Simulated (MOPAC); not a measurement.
Job for MOPAC: PM3 on CH6BFSi (SMILES CB(F)[SiH3]), a point of a torsion scan.

```
PM3 1SCF PRECISE CHARGE=0 THREADS=1
CH6BFSi

C      1.56336355 1     0.20034674 1    -0.15044007 1
B      0.24442838 1    -0.28465209 1     0.57318112 1
F      0.42294490 1    -0.95498483 1     1.70549808 1
Si    -1.59556567 1    -0.00232523 1    -0.10470990 1
H      1.96427819 1    -0.62639049 1    -0.74036566 1
H      2.34673773 1     0.47434632 1     0.55497020 1
H      1.40903940 1     1.02907432 1    -0.83656661 1
H     -1.92767035 1     1.42562220 1    -0.22035981 1
H     -2.64897041 1    -0.60158032 1     0.72234964 1
H     -1.77458347 1    -0.55458240 1    -1.45600811 1
```

The log:

```
*******************************************************************************
 **                                                                           **
 **                              MOPAC v23.2.5                                **
 **                                                                           **
 *******************************************************************************
 ** MOPAC's Digital Object Identifier: https://doi.org/10.5281/zenodo.6511958 **
 **                                                                           **
 ** Please cite the open-source release paper for use of this MOPAC version:  **
 ** J. E. Moussa and J. J. P. Stewart (2026)                                  **
 ** MOPAC: An open-source semiempirical molecular orbital program             **
 ** J. Open Source Softw., 11(119), 8025, https://doi.org/10.21105/joss.08025 **
 *******************************************************************************

                              PM3 CALCULATION RESULTS

 *******************************************************************************
 *  PM3        - The PM3 Hamiltonian to be used
 *
 *
 *
 *                 CHARGE ON SYSTEM = 0
 *
 *
 *
 *  PRECISE    - TIGHTER CRITERIA TO BE USED
 *  1SCF       - DO 1 SCF AND THEN STOP
 *  THREADS=1  - MULTI-THREADING NOT USED
 *  T=         - A TIME OF 172800.0 SECONDS REQUESTED
 *  DUMP=N     - RESTART FILE WRITTEN EVERY 7200.0 SECONDS REQUESTED
 *******************************************************************************
PM3 1SCF PRECISE CHARGE=0 THREADS=1
 CH6BFSi

   ATOM   CHEMICAL          X               Y               Z
  NUMBER   SYMBOL      (ANGSTROMS)     (ANGSTROMS)     (ANGSTROMS)

     1       C          1.56336355  *   0.20034674  *  -0.15044007  *
     2       B          0.24442838  *  -0.28465209  *   0.57318112  *
     3       F          0.42294490  *  -0.95498483  *   1.70549808  *
     4      Si         -1.59556567  *  -0.00232523  *  -0.10470990  *
     5       H          1.96427819  *  -0.62639049  *  -0.74036566  *
     6       H          2.34673773  *   0.47434632  *   0.55497020  *
     7       H          1.40903940  *   1.02907432  *  -0.83656661  *
     8       H         -1.92767035  *   1.42562220  *  -0.22035981  *
     9       H         -2.64897041  *  -0.60158032  *   0.72234964  *
    10       H         -1.77458347  *  -0.55458240  *  -1.45600811  *



          CARTESIAN COORDINATES

    NO.       ATOM           X           Y           Z

     1         C          1.5634      0.2003     -0.1504
     2         B          0.2444     -0.2847      0.5732
     3         F          0.4229     -0.9550      1.7055
     4        Si         -1.5956     -0.0023     -0.1047
     5         H          1.9643     -0.6264     -0.7404
     6         H          2.3467      0.4743      0.5550
     7         H          1.4090      1.0291     -0.8366
     8         H         -1.9277      1.4256     -0.2204
     9         H         -2.6490     -0.6016      0.7223
    10         H         -1.7746     -0.5546     -1.4560

  H: (PM3): J. J. P. STEWART, J. COMP. CHEM. 10, 209 (1989).
  B: (PM3): J. J. P. STEWART, J. MOL. MOD., 10, 155-164 (2004)
  C: (PM3): J. J. P. STEWART, J. COMP. CHEM. 10, 209 (1989).
  F: (PM3): J. J. P. STEWART, J. COMP. CHEM. 10, 209 (1989).
 Si: (PM3): J. J. P. STEWART, J. COMP. CHEM. 10, 209 (1989).

           Empirical Formula: C H6 B F Si  =    10 atoms



      MOLECULAR POINT GROUP   :   C1


      RHF CALCULATION, NO. OF DOUBLY OCCUPIED LEVELS = 12


 -------------------------------------------------------------------------------
 PM3 1SCF PRECISE CHARGE=0 THREADS=1
 CH6BFSi



     1SCF WAS SPECIFIED, SO BFGS WAS NOT USED
     SCF FIELD WAS ACHIEVED


                              PM3 CALCULATION
                                                       MOPAC v23.2.5 Linux




          FINAL HEAT OF FORMATION =        -85.98290 KCAL/MOL =    -359.75245 KJ/MOL


          COSMO AREA              =        123.77 SQUARE ANGSTROMS
          COSMO VOLUME            =        113.42 CUBIC ANGSTROMS

          IONIZATION POTENTIAL    =         10.668060 EV
          HOMO LUMO ENERGIES (EV) =        -10.668  0.074
          NO. OF FILLED LEVELS    =         12
          MOLECULAR WEIGHT        =         75.9523         POINT GROUP:  C1

          MOLECULAR DIMENSIONS (Angstroms)

            Atom       Atom       Distance
            H     9    H     6     5.11300
            F     3    H     8     3.44955
            H    10    H     8     2.14924


          SCF CALCULATIONS        =          1





   ATOM   CHEMICAL          X               Y               Z
  NUMBER   SYMBOL      (ANGSTROMS)     (ANGSTROMS)     (ANGSTROMS)

     1       C          1.56336355  *   0.20034674  *  -0.15044007  *
     2       B          0.24442838  *  -0.28465209  *   0.57318112  *
     3       F          0.42294490  *  -0.95498483  *   1.70549808  *
     4      Si         -1.59556567  *  -0.00232523  *  -0.10470990  *
     5       H          1.96427819  *  -0.62639049  *  -0.74036566  *
     6       H          2.34673773  *   0.47434632  *   0.55497020  *
     7       H          1.40903940  *   1.02907432  *  -0.83656661  *
     8       H         -1.92767035  *   1.42562220  *  -0.22035981  *
     9       H         -2.64897041  *  -0.60158032  *   0.72234964  *
    10       H         -1.77458347  *  -0.55458240  *  -1.45600811  *

                             CARTESIAN COORDINATES

   1    C        1.563363550     0.200346740    -0.150440070
   2    B        0.244428380    -0.284652090     0.573181120
   3    F        0.422944900    -0.954984830     1.705498080
   4   Si       -1.595565670    -0.002325230    -0.104709900
   5    H        1.964278190    -0.626390490    -0.740365660
   6    H        2.346737730     0.474346320     0.554970200
   7    H        1.409039400     1.029074320    -0.836566610
   8    H       -1.927670350     1.425622200    -0.220359810
   9    H       -2.648970410    -0.601580320     0.722349640
  10    H       -1.774583470    -0.554582400    -1.456008110


           Empirical Formula: C H6 B F Si  =    10 atoms



      MOLECULAR POINT GROUP   :   C1


                  EIGENVALUES
 -31.24414 -24.93113 -19.39631 -17.78801 -17.39132 -16.30595 -14.71530 -13.62384
 -13.17073 -11.85792 -11.69714 -10.66806   0.07352   0.78700   1.58520   1.96136
   2.23514   3.95604   4.36680   4.46270   4.62086   5.40747


              NET ATOMIC CHARGES AND DIPOLE CONTRIBUTIONS

  ATOM NO.   TYPE          CHARGE      No. of ELECS.   s-Pop       p-Pop
    1          C          -0.217268        4.2173     1.12425     3.09302
    2          B          -0.105320        3.1053     1.14202     1.96330
    3          F          -0.093226        7.0932     1.58954     5.50368
    4         Si           0.460864        3.5391     0.89881     2.64033
    5          H           0.077780        0.9222     0.92222
    6          H           0.066130        0.9339     0.93387
    7          H           0.067694        0.9323     0.93231
    8          H          -0.081322        1.0813     1.08132
    9          H          -0.092940        1.0929     1.09294
   10          H          -0.082392        1.0824     1.08239
 DIPOLE           X         Y         Z       TOTAL
 POINT-CHG.    -0.901     0.540    -1.161     1.566
 HYBRID         0.842    -0.121     0.176     0.868
 SUM           -0.060     0.419    -0.985     1.072


          ATOMIC ORBITAL ELECTRON POPULATIONS

     Atom    s        px        py        pz
    1  C   1.12425   1.03892   1.02115   1.03295
    2  B   1.14202   0.94525   0.39748   0.62057
    3  F   1.58954   1.95531   1.80227   1.74610
    4 Si   0.89881   0.83746   0.90691   0.89597
    5  H   0.92222
    6  H   0.93387
    7  H   0.93231
    8  H   1.08132
    9  H   1.09294
   10  H   1.08239

 **********************
 *                    *
 * JOB ENDED NORMALLY *
 *                    *
 **********************




 == MOPAC DONE ==
```

The run finished.

Cost: about 0.04 core-seconds (a rough figure).
